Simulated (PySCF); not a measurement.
Vertical excitations of a molecule CH4GeO2 from TDDFT-LC-ωPBE/def2-SVPD (PySCF), as energy in eV (oscillator strength): 3.26 (0.001), 6.53 (0.001), 7.18 (0.035), 7.64 (0.013), 7.78 (0.165), 8.04 (0.017), 8.18 (0.095), 8.47 (0.012), 8.71 (0.252), 8.94 (0.045). Lowest triplet (TDA): 2.55 eV. Coordinates come from a B3LYP-D3(BJ)/def2-SVP optimisation. The values are those of a single conformer.

Task: Identify the compound among the candidates.
(A) O=C[O][GeH3]
(B) O=[CH][GeH2][OH]
(C) O=[C](O)[GeH3]
(D) C[O][Ge][OH]

Result: B, O=[CH][GeH2][OH]
